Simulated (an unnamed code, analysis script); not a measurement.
Computed results, one entry a study.

## CaRhO3: E(q) by the generalised Bloch theorem

The structure is orthorhombic, space group Cmcm (No. 63). The conventional cell has a = 3.113 Å, b = 9.802 Å, c = 7.298 Å, α = 90.00°, β = 90.00°, γ = 90.00°. Nearest to Ca lie 8 O at 2.31 to 2.51 Å. Nearest to Rh lie 6 O at 1.97 to 2.03 Å. Nearest to O lie 2 Rh at 1.97 Å and 2 Ca at 2.31 Å. O has 2 Rh at 2.03 Å and 3 Ca at 2.44 to 2.51 Å nearest. Farther neighbours and most contacts between anions are not listed.

| Item | Value |
| --- | --- |
| method | PBEsol with U = 2 eV on Rh d (ortho-atomic projectors), PAW set soft_1 (files made for PBE); spin spirals by the generalised Bloch theorem, no spin–orbit coupling (and 2 further levels or steps) |
| program | unnamed code and analysis script 1 |
| settings of one run | cutoff 420 eV, 8×8×4 k-mesh, Fermi-Dirac occupations, smearing width 0.05 eV, cone angle 90 °, directions locked on, wavevectors 5, starting moments 0 0 0.44 0.44 0 0 0 0 0 0 μB |
| notes | In doubt: warnings of the run leave room for a lower electronic state (unnamed code), so energies may not be the lowest and differences between runs may mislead. The program’s warnings: filled band counts differ across k points and symmetry auto disabled. No spin model is given, since this treatment keeps to cells with one magnetic atom. States with other phases between the sublattices can lie lower than any point of this path. |
| lowest point of the path | q = 0 |
| highest point | 37.8 meV a magnetic atom |

No spiral that was run lies below the ferromagnetic state at q = 0, and winding the moments costs up to 37.8 meV a magnetic atom. The moments change by at most 16 % from their size at q = 0, a modest change.

Wall times in the study that this comes from, which may hold more runs than are used here (unnamed code, CaRhO3, 10 atoms, cutoff 420 eV), on shared hosts:

| run | level | k-mesh | hardware | runs | wall time |
| --- | --- | --- | --- | --- | --- |
| SCF | PBEsol+U, spin-polarised | 10×10×4 | 2 threads of Arm Neoverse V2 | 2 | 56 s to 1.7 min each |
| SCF, from a saved state | PBEsol+U, spin-polarised | 13×13×6 | 4 threads of Arm Neoverse V2 | 1 | 31 s |
| SCF, from a saved state | PBEsol+U, spin spiral | 8×8×4 | 2 threads of Arm Neoverse V2 | 5 | 10 to 26 min each |

Each time is that of one step. Some steps read the files of earlier runs, which need not all be listed here.

[Hosts, paths, dates, database ids (printed as entryN), source tags and the programs' standing remarks are cut or masked in the printed files.]
